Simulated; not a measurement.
# Mg on Pt(111): change of the work function, part 4 of 5

Wanted: Δφ(θ) for Mg/Pt(111), starting from the hcp site.

Plane-wave DFT, PBE, built-in PAW.

So far, work function, upper face (eV): step 2 (the clean slab) 5.70; step 3 (37 atoms, coverage 0.111 ML, cell 3x3) 3.81; step 4 (17 atoms, coverage 0.25 ML, cell 2x2) 2.88; step 5 (18 atoms, coverage 0.5 ML, cell 2x2) 3.71.

## 6. Adsorbate added, k-mesh 12×12×1, coverage 1 ML

System of this step: Mg/Pt(111). The cell holds 5 atoms: 4 Pt and 1 Mg. Its edges and angles: a = 2.772 Å, b = 2.772 Å, c = 27.334 Å, α = 90.0°, β = 90.0°, γ = 60.0°. Vacuum lies along c.

Another coverage, to see how the dipoles act on each other as their distance changes.

input.yaml reads:

```yaml
crystal:
  lattice:
    - [2.7718585823, 0.0, 0.0]
    - [1.3859292911, 2.4004999479, 0.0]
    - [0.0, 0.0, 27.3341362402]
  atoms:
    - { symbol: Pt, position: [0.0, 0.0, 0.3292586208] }
    - { symbol: Pt, position: [0.3333333333, 0.3333333333, 0.4120566663] }
    - { symbol: Pt, position: [0.6666666667, 0.6666666667, 0.4964478281] }
    - { symbol: Pt, position: [0.0, 0.0, 0.5818912058] }
    - { symbol: Mg, position: [0.6666666667, 0.6666666667, 0.6707413792] }
kpoints:
  mp_grid: { grid: [12, 12, 1] }
hamiltonian:
  xc: pbe
scf:
  occupations: { method: fermi_dirac, width: 0.1 }
  convergence: { dr2_threshold: 1.0e-08 }
efield:
  axis: 3
  dipole_correction: true
  ramp_position: 0.97
  ramp_width: 0.06
relax:
  f_tol: 0.02
  max_steps: 60
  constraints: [{ sites: [0, 1] }]
output:
  bader: true
  write_potential: true
  write_density: true
  volumetric_format: npy
```

On the command line:

```console
$ dft run input.yaml --threads 4 --pin off --max-ram 12288MiB --backend cpu --events-out ev --progress --plain --runs-dir out
```

Numbers of over 12 decimals in the logs are rounded to 6 here.

The program printed:

```text
[...]
Crystal: 5 atoms, lattice volume = 181.877 Å³
Basis set: ecut = 420 eV, 3607 PW (Γ), exchange–correlation on 40×40×384 points (8 copies of the dense FFT grid, shifted against one another)
Bands: 50, of which v1, the nominal top of the filled ones, is band 41 counted from 1 (40 counted from 0)
Symmetry: 6 space group operations
[...]
- { symbol: Pt, position: [0.666667, 0.666667, 0.497398] }
[...]
- { symbol: Mg, position: [0.666667, 0.666667, 0.666362] }
--- Bader charges: 5 sites ---
  site symbol  charge [e]  shift [e]
     0     Pt     -0.0400     0.0000
     1     Pt      0.0484     0.0000
     2     Pt     -0.0221     0.0000
     3     Pt     -1.0775     0.0002
     4     Mg      1.0913     0.0002
  estimated error of the sums over rays = 2.3e-4 e
[key lines of the parts left out:]
SCF converged after 9 iterations
Free energy (F): -52015.445558 eV
Fermi energy:    5.672712 eV
Dipole field:    D = 0.055543 V/Å  (p = 0.055827 e·Å, saw-weighted, corrected)
Work function:   Φ+ = 4.1801 eV   Φ− = 5.6983 eV
```

Run time: 29 s. Hardware: 4 threads of Intel Xeon Platinum 8559C (Emerald Rapids), shared host; peak memory 0.6 GiB; 1.8 min of CPU time.

The steps of the relaxation:

| step | energy less that of the first step (eV) | largest force component (eV/Å) |
| --- | --- | --- |
| 1 | 0.0000 | 0.8964 |
| 2 | -0.0283 | 0.9403 |
| 3 | -0.0858 | 0.1153 |
| 4 | -0.0871 | 0.0640 |
| 5 | -0.0874 | 0.0050 |

Forces are held to the 6 operations that the run works with; a distortion that breaks them can't arise in this run.

The atoms that moved most (Å):

| atom | dx | dy | dz | length |
| --- | --- | --- | --- | --- |
| Mg5 | 0.000 | 0.000 | -0.120 | 0.120 |
| Pt4 | 0.000 | 0.000 | 0.097 | 0.097 |
| Pt3 | 0.000 | 0.000 | 0.026 | 0.026 |

The relaxed structure:

```xyz
5
Lattice="2.7719 0.0000 0.0000 1.3859 2.4005 0.0000 0.0000 0.0000 27.3341" Properties=species:S:1:pos:R:3
Pt    0.0000    0.0000    9.0000
Pt    1.3859    0.8002   11.2632
Pt    2.7719    1.6003   13.5960
Pt    0.0000    0.0000   16.0029
Mg    2.7719    1.6003   18.2144
```

The relaxation took 5 steps and lowered the energy by 0.087 eV; the largest force on the free atoms ends at 0.0050 eV/Å.

The covered face has 4.18 eV, -1.52 eV against the clean one; the bare back face has moved by +0.03 eV, a measure of how thin the slab is.

## 7. Work function against coverage

This step: plane-wave DFT, PBE, built-in PAW; work function against coverage.

The runs are now put side by side.

This step gave:

```
work function of the clean face     : 5.703 eV
largest change of the work function : -2.821 eV
```

Table of work function of the covered face by coverage:

| coverage (adsorbates/nm²) | work function of the covered face (eV) |
| --- | --- |
| 0.00 | 5.70 |
| 1.67 | 3.81 |
| 3.76 | 2.88 |
| 7.51 | 3.71 |
| 15.03 | 4.18 |

The dipole per adsorbate comes from the change of the cell's dipole. Coverage, by row:

| coverage (1/nm²) | coverage (ML) | work function (eV) | change (eV) | dipole per adsorbate, positive end outwards (debye) | mean height of the added atoms over the highest substrate atom (Å) |
| --- | --- | --- | --- | --- | --- |
| 1.67 | 0.1111 | 3.809 | -1.894 | 2.993 | 1.969 |
| 3.757 | 0.25 | 2.882 | -2.821 | 1.995 | 1.966 |
| 7.514 | 0.5 | 3.712 | -1.991 | 0.708 | 2.088 |
| 15.03 | 1 | 4.18 | -1.523 | 0.274 | 2.212 |

## 8. The slab at 0.25 ML, atoms frozen

This step: plane-wave DFT, PBE, built-in PAW.

System of this step: Mg/Pt(111). The cell holds 17 atoms: 16 Pt and 1 Mg. Cell: a = 5.544 Å, b = 5.544 Å, c = 27.334 Å, α = 90.0°, β = 90.0°, γ = 60.0°. Vacuum lies along c.

To see where the charge goes, the covered slab, the bare substrate and the adsorbate layer are each run at the same frozen positions and on the same grid.

input.yaml reads:

```yaml
crystal:
  lattice:
    - [5.5437171645, 1.0e-10, 0.0]
    - [2.7718585822, 4.8009998959, 0.0]
    - [0.0, 0.0, 27.3341362402]
  atoms:
    - { symbol: Pt, position: [0.0, 0.0, 0.3292586208] }
    - { symbol: Pt, position: [0.1666666667, 0.1666666667, 0.4120566663] }
    - { symbol: Pt, position: [0.3333333333, 0.3333333333, 0.4968073665] }
    - { symbol: Pt, position: [0.0, 0.0, 0.5840838207] }
    - { symbol: Pt, position: [0.0, 0.5, 0.3292586208] }
    - { symbol: Pt, position: [0.1666666667, 0.6666666667, 0.4120566663] }
    - { symbol: Pt, position: [0.3325510072, 0.8337244964, 0.4969481648] }
    - { symbol: Pt, position: [-0.0065974388, 0.5032987194, 0.5834747969] }
    - { symbol: Pt, position: [0.5, 0.0, 0.3292586208] }
    - { symbol: Pt, position: [0.6666666667, 0.1666666667, 0.4120566663] }
    - { symbol: Pt, position: [0.8337244964, 0.3325510072, 0.4969481648] }
    - { symbol: Pt, position: [0.5032987194, -0.0065974388, 0.5834747969] }
    - { symbol: Pt, position: [0.5, 0.5, 0.3292586208] }
    - { symbol: Pt, position: [0.6666666667, 0.6666666667, 0.4120566663] }
    - { symbol: Pt, position: [0.8337244964, 0.8337244964, 0.4969481648] }
    - { symbol: Pt, position: [0.5032987194, 0.5032987194, 0.5834747969] }
    - { symbol: Mg, position: [0.3333333333, 0.3333333333, 0.6560137118] }
kpoints:
  mp_grid: { grid: [6, 6, 1] }
hamiltonian:
  xc: pbe
scf:
  occupations: { method: fermi_dirac, width: 0.1 }
  convergence: { dr2_threshold: 1.0e-08 }
efield:
  axis: 3
  dipole_correction: true
  ramp_position: 0.97
  ramp_width: 0.06
output:
  write_potential: true
  write_density: true
  volumetric_format: npy
```

The program printed:

```text
[...]
Crystal: 17 atoms, lattice volume = 727.509 Å³
Basis set: ecut = 420 eV, 14275 PW (Γ)
Bands: 179, of which v1, the nominal top of the filled ones, is band 149 counted from 1 (148 counted from 0)
Symmetry: 6 space group operations
[...]
k-points: 7 of 36 (time reversal used)
[...]
SCF iter   1: F=—  HF=-202289.007483 eV  |F-HF|=—  |Δ(HF+E_count)|=         —  Δρ=7.17e-3  dr2=5.41e0  ethr=1.77e-3  p=0.345 e·Å  D=8.59e-2 V/Å  ΔV_dip=-2.35 eV  dr2_dipole=1.85e0  V_vac-E_F(+/−)=2.85/5.19 eV  ⟨swp⟩=7.6  Hψ=5182  notcnv=0  defer=48
[...]
SCF iter  13: F=-202288.961535 eV  HF=-202288.961535 eV  |F-HF|=2.01e-9  |Δ(HF+E_count)|=  3.20e-10  Δρ=2.17e-7  dr2=1.98e-9  ethr=3.36e-12  p=0.411 e·Å  D=1.02e-1 V/Å  ΔV_dip=-2.79 eV  dr2_dipole=4.99e-10  V_vac-E_F(+/−)=2.88/5.67 eV  ⟨swp⟩=14.0  Hψ=4182  notcnv=0
SCF 1 converged in 13 iterations: F = -202288.961535 eV  dr2 = 1.98e-9
[...]
WARN: The output density's exchange-correlation potential varies sharply where the density is thin. Do not read a vacuum level from v_tot or v_xc, or from such a field of the output density. On a cell that repeats whose density bears no net charge and no dipole along the vacuum's axis use v_es (v_loc + v_h of the components); under efield.dipole_correction with no amplitude use v_es + v_field, which holds any externa [...]
SCF converged after 13 iterations
Free energy (F): -202288.961535 eV
[...]
Internal energy: -202288.120967 eV  (E = F + TS)
E sigma→0 (E₀):  -202288.541251 eV
Entropy (-TS):   -0.840568 eV (-49.445 meV/atom)
Fermi energy:    5.170559 eV
Dipole field:    D = 0.102168 V/Å  (p = 0.410761 e·Å, saw-weighted, corrected)
Work function:   Φ+ = 2.8822 eV   Φ− = 5.6748 eV
[...]
--- Band table (eV; the first three rows and the last of 7) ---
  k-point 0: bands = [... 145 lower, 5.5119, 5.5202, 5.7047, 5.7404, 5.7404, 5.7740, 5.7770, 5.7770, ... 26 higher]
  k-point 1: bands = [... 145 lower, 5.1169, 5.2583, 5.2696, 5.2826, 5.4222, 5.4701, 5.4831, 5.5029, ... 26 higher]
  k-point 2: bands = [... 145 lower, 4.7205, 4.7808, 5.1212, 5.1313, 5.1447, 5.2029, 5.4451, 5.4545, ... 26 higher]
  k-point 6: bands = [... 145 lower, 4.7527, 4.7582, 4.7770, 4.7844, 4.8509, 4.8940, 4.8973, 4.9071, ... 26 higher]
```

It took 37 s on 4 threads; peak memory 2.9 GiB; 2.4 min of CPU time.

Numbers from this step:

```
energy at zero smearing        : -202288.5413 eV
work function, upper face      : 2.882 eV
work function, lower face      : 5.675 eV
dipole along the normal        : 0.4108 e·Å
step between the vacuum levels : -2.793 eV
```

The work function of the upper face is 2.88 eV.

## 9. The substrate of the 0.25 ML cell alone

System of this step: Mg/Pt(111), substrate alone, atoms held. The cell holds 16 atoms: 16 Pt. Cell: a = 5.544 Å, b = 5.544 Å, c = 27.334 Å, α = 90.0°, β = 90.0°, γ = 60.0°. Vacuum lies along c.

The second part, atoms unmoved.

input.yaml, as its differences from that of step 8:

```diff
@@ -22,3 +22,2 @@
     - { symbol: Pt, position: [0.5032987194, 0.5032987194, 0.5834747969] }
-    - { symbol: Mg, position: [0.3333333333, 0.3333333333, 0.6560137118] }
 kpoints:
```

The program printed:

```text
[...]
Crystal: 16 atoms, lattice volume = 727.509 Å³
Basis set: ecut = 420 eV, 14275 PW (Γ)
Bands: 173, of which v1, the nominal top of the filled ones, is band 144 counted from 1 (143 counted from 0)
Symmetry: 6 space group operations
[...]
k-points: 7 of 36 (time reversal used)
[...]
SCF iter   1: F=—  HF=-200364.029447 eV  |F-HF|=—  |Δ(HF+E_count)|=         —  Δρ=6.27e-3  dr2=2.56e0  ethr=1.77e-3  p=-0.002 e·Å  D=-4.56e-4 V/Å  ΔV_dip=0.01 eV  dr2_dipole=4.22e-1  V_vac-E_F(+/−)=5.30/5.28 eV  ⟨swp⟩=7.6  Hψ=5140  notcnv=0  defer=22
[...]
SCF iter  13: F=-200363.990583 eV  HF=-200363.990583 eV  |F-HF|=5.53e-10  |Δ(HF+E_count)|=   6.90e-9  Δρ=1.60e-7  dr2=5.43e-10  ethr=3.47e-12  p=-0.007 e·Å  D=-1.73e-3 V/Å  ΔV_dip=0.05 eV  dr2_dipole=9.70e-12  V_vac-E_F(+/−)=5.72/5.67 eV  ⟨swp⟩=12.1  Hψ=3348  notcnv=0
SCF 1 converged in 13 iterations: F = -200363.990583 eV  dr2 = 5.43e-10
[...]
SCF converged after 13 iterations
Free energy (F): -200363.990583 eV
[...]
Internal energy: -200363.113825 eV  (E = F + TS)
E sigma→0 (E₀):  -200363.552204 eV
Entropy (-TS):   -0.876759 eV (-54.797 meV/atom)
Fermi energy:    3.900753 eV
Dipole field:    D = -0.001736 V/Å  (p = -0.006978 e·Å, saw-weighted, corrected)
Work function:   Φ+ = 5.7220 eV   Φ− = 5.6745 eV
[...]
--- Band table (eV; the first three rows and the last of 7) ---
  k-point 0: bands = [... 140 lower, 4.2429, 4.2429, 4.4582, 4.4956, 4.4956, 4.4957, 4.6026, 4.6026, ... 25 higher]
  k-point 1: bands = [... 140 lower, 3.8802, 4.0138, 4.0424, 4.0439, 4.2028, 4.2505, 4.2512, 4.3225, ... 25 higher]
  k-point 2: bands = [... 140 lower, 3.5624, 3.5725, 3.6074, 3.8989, 3.9138, 3.9163, 3.9577, 4.2130, ... 25 higher]
  k-point 6: bands = [... 140 lower, 3.4379, 3.5029, 3.5316, 3.5665, 3.5900, 3.6005, 3.6220, 3.6552, ... 25 higher]
```

It took 35 s on 4 threads; peak memory 2.7 GiB.

This step gave:

```yaml
energy_at_zero_smearing: -200363.5522 eV
work_function_upper_face: 5.722 eV
dipole_along_the_normal: -0.006978 e·Å
step_between_the_vacuum_levels: 0.04745 eV
```

The work function of the upper face is 5.72 eV.

## 10. The adsorbate layer of the 0.25 ML cell alone

System of this step: Mg/Pt(111), adsorbate layer alone, atoms held. The cell holds 1 atom: 1 Mg. Cell: a = 5.544 Å, b = 5.544 Å, c = 27.334 Å, α = 90.0°, β = 90.0°, γ = 60.0°. Vacuum lies along c.

The third part; a free layer of atoms may carry a moment, so spin is on.

input.yaml, the sections that differ from step 9:

```yaml
crystal:
  lattice:
    - [5.5437171645, 1.0e-10, 0.0]
    - [2.7718585822, 4.8009998959, 0.0]
    - [0.0, 0.0, 27.3341362402]
  atoms:
    - { symbol: Mg, position: [0.3333333333, 0.3333333333, 0.6560137118], spin: 1.0 }
magnetization:
  spin_polarized: true
# kpoints, hamiltonian, scf, efield, output: as in step 9
```

The program printed:

```text
[...]
Crystal: 1 atoms, lattice volume = 727.509 Å³
Basis set: ecut = 420 eV, 14275 PW (Γ)
Bands: 10, of which v1, the nominal top of the filled ones, is band 5 counted from 1 (4 counted from 0)
Symmetry: 12 space group operations
k-points: 7 of 36
[...]
Starting moments: Σ|m| = 1 μB on 1 of 1 site
[...]
SCF iter   1: F=—  HF=-1921.970818 eV  |F-HF|=—  |Δ(HF+E_count)|=         —  Δρ=1.75e-2 (↑1.75e-2 ↓1.74e-2)  dr2=1.16e-3  dr2_m=2.04e0  M=0.000 μB ∫|m|=0.039 μB  β_m=0.30  ethr=1.22e-5  p=-0.000 e·Å  D=-1.05e-7 V/Å  ΔV_dip=0.00 eV  dr2_dipole=6.55e-13  V_vac-E_F(+/−)=3.29/3.29 eV  ⟨swp⟩=2.3  Hψ=1515  notcnv=0
[...]
spin=Collinear: Resta preconditioning applied to the charge; magnetization (m = ρ↑ − ρ↓) channel mixes plain (no charge-response kernel on spin).
SCF iter   2: F=—  HF=-1922.160017 eV  |F-HF|=—  |Δ(HF+E_count)|=   1.89e-1  Δρ=1.24e-2 (↑1.24e-2 ↓1.23e-2)  dr2=5.42e-4  dr2_m=1.02e0  M=0.000 μB ∫|m|=0.028 μB  β_m=0.30  ethr=1.16e-5  p=0.000 e·Å  D=4.37e-8 V/Å  ΔV_dip=-0.00 eV  dr2_dipole=7.09e-14  V_vac-E_F(+/−)=3.31/3.31 eV  ⟨swp⟩=2.0  Hψ=215  notcnv=0  κ⁻¹=1.0e0(r=1)
[...]
SCF iter   6: F=—  HF=-1922.337216 eV  |F-HF|=—  |Δ(HF+E_count)|=   1.18e-2  Δρ=3.10e-3 (↑3.10e-3 ↓3.10e-3)  dr2=4.05e-8  dr2_m=6.40e-2  M=0.000 μB ∫|m|=0.008 μB  β_m=0.30  ethr=3.37e-9  p=0.000 e·Å  D=1.92e-7 V/Å  ΔV_dip=-0.00 eV  dr2_dipole=1.01e-15  V_vac-E_F(+/−)=3.34/3.34 eV  ⟨swp⟩=3.0  Hψ=266  notcnv=0
[...]
spin-set hold released at iteration 6 (site moments contracting): the magnetisation degrees of freedom join the quasi-Newton model from the next iteration; the mixer history was flushed
SCF iter   7: F=—  HF=-1922.343144 eV  |F-HF|=—  |Δ(HF+E_count)|=   5.93e-3  Δρ=2.19e-3 (↑2.19e-3 ↓2.19e-3)  dr2=2.05e-8  dr2_m=3.21e-2  M=0.000 μB ∫|m|=0.006 μB  β_m=0.65  ethr=1.00e-10  p=0.000 e·Å  D=1.86e-7 V/Å  ΔV_dip=-0.00 eV  dr2_dipole=5.23e-15  V_vac-E_F(+/−)=3.34/3.34 eV  ⟨swp⟩=10.6  Hψ=835  notcnv=0
density mixer auto → msr1: gapped (density of states about μ 0.08 of a free-electron gas's, 28 screened modes)
SCF iter   8: F=—  HF=-1922.349124 eV  |F-HF|=—  |Δ(HF+E_count)|=   5.98e-3  Δρ=1.26e-5 (↑1.26e-5 ↓1.26e-5)  dr2=2.20e-9  dr2_m=1.06e-6  M=-0.000 μB ∫|m|=0.000 μB  β_m=0.82  ethr=1.00e-10  p=0.000 e·Å  D=3.00e-7 V/Å  ΔV_dip=-0.00 eV  dr2_dipole=1.82e-13  V_vac-E_F(+/−)=3.34/3.34 eV  ⟨swp⟩=6.3  Hψ=1225  notcnv=0
[...]
SCF iter  11: F=-1922.349126 eV  HF=-1922.349126 eV  |F-HF|=8.62e-11  |Δ(HF+E_count)|=  1.04e-10  Δρ=3.81e-8 (↑3.81e-8 ↓3.72e-8)  dr2=4.99e-12  dr2_m=9.04e-12  M=-0.000 μB ∫|m|=0.000 μB  ethr=2.44e-12  p=0.000 e·Å  D=4.33e-8 V/Å  ΔV_dip=-0.00 eV  dr2_dipole=5.02e-13  V_vac-E_F(+/−)=3.34/3.34 eV  ⟨swp⟩=1.0  Hψ=406  notcnv=0
SCF 1 converged in 11 iterations: F = -1922.349126 eV  dr2 = 4.99e-12
[...]
WARN: the starting moments were not kept: the SCF closed with an absolute magnetisation of 5.1e-6 μB, where they sum to 1 μB in size (1 site). That is at most 0.1 of that sum. Measured as dr2_m measures the in/out step, that magnetisation stands 1.2e-12 eV from none, at or under the dr2_threshold of 1.0e-8 eV: it is no larger than a step whose dr2_m would equal this threshold. The system may hold no moment; this SCF  [...]
[...]
SCF converged after 11 iterations
Magnetization: -0.0000 μB (5.0000 up, 5.0000 down)
Absolute magnetization: 0.0000 μB (∫|ρ↑−ρ↓|, with the PAW one-centre terms)
[...]
Per-site moments (μB) at R_I (Å): [(4.226785110161912e-7, 2.286783)]
Free energy (F): -1922.349126 eV
[...]
Internal energy: -1922.349113 eV  (E = F + TS)
E sigma→0 (E₀):  -1922.349120 eV
Entropy (-TS):   -0.000014 eV (-0.014 meV/atom)
Fermi energy:    -3.004774 eV
Dipole field:    D = 0.000001 V/Å  (p = 0.000002 e·Å, saw-weighted, corrected)
Work function:   Φ+ = 3.3374 eV   Φ− = 3.3374 eV
[...]
--- Band table (eV; the first three rows and the last of 14) ---
[...]
```

Elapsed: 7 s, on 4 threads; peak memory 0.87 GiB.

Numbers from this step:

* dipole along the normal: 2.18e-6 e·Å

At this spacing and smearing the free layer keeps no moment.

## 11. Density difference at 0.25 ML

This step: plane-wave DFT, PBE, built-in PAW; density difference on adsorption.

The densities of the parts are taken from that of the whole and averaged over planes; the first moment of what is left gives the step in the potential.

Numbers from this step:

```
largest charge moved                 : 0.01069 e/Å²
potential step from the moved charge : -2.838 eV
```

The electron density difference oscillates, so the rows of the table below give means over windows of 1 Å about each position, cut where the curve ends. Its maxima inside the range that stand out by 2 % of the span (Å: e/Å³): 8.7: 3.9e-4, 9.4: 3.7e-4, 10.8: 0.00105, 11.7: 6.4e-4, 13.5: 6.9e-4, 14.2: 0.00287, 15.5: 9.5e-6, 16.1: -9.8e-4, 17.1: 0.0180. Its minima: 9.0: -4.9e-4, 10.0: -3.0e-4, 11.2: -0.00171, 13.1: -7.5e-4, 13.8: 1.0e-4, 15.1: -0.00446, 15.8: -0.00205, 16.4: -0.00444, 18.6: -0.00832.

Planar mean, whole system less its parts. Electron density difference against z; means over each step:

z (Å), electron density difference (e/Å³) and a bar from the least value:
```
        5     0.0000 ##########
        6     0.0000 ##########
        7     0.0000 ##########
        8     0.0000 ##########
        9     0.0001 ##########
       10    -0.0001 ##########
       11    -0.0001 ##########
       12     0.0003 ###########
       13    -0.0001 ##########
       14     0.0013 ############
       15    -0.0024 ######
       16    -0.0019 #######
       17     0.0126 ##############################
       18    -0.0017 ########
       19    -0.0065 
       20    -0.0013 ########
       21    -0.0001 ##########
       22     0.0000 ##########
       23     0.0000 ##########
       24     0.0000 ##########
```

Planar mean, whole system less its parts. The electrons moved below z by z:

z (Å), electrons moved below z (e/Å²) and a bar from the least value:
```
        5     0.0000 #####
        6     0.0000 #####
        7     0.0000 #####
        8     0.0000 ####
        9     0.0000 ####
       10    -0.0001 ####
       11     0.0002 #####
       12     0.0000 #####
       13     0.0000 #####
       14     0.0003 #####
       15    -0.0002 ####
       16    -0.0018 
       17     0.0036 ##############
       18     0.0103 ##############################
       19     0.0034 #############
       20     0.0003 #####
       21     0.0000 #####
       22     0.0000 #####
       23     0.0000 #####
       24     0.0000 #####
```

(Continued in part 5 of 5.)

[Logs are printed without paths, hosts, clocks, repeated set-up lines and the standing remarks that a program may print on its own settings, such as how far it seeks lower states.]

[Hosts, paths, dates, database ids (printed as entryN), source tags and the programs' standing remarks are cut or masked in the printed files.]

[Maps of the electrostatic potential energy from the program leave out the sawtooth potential of an applied field or a dipole correction, so their vacuum need not be flat; planar profiles and work functions include it.]
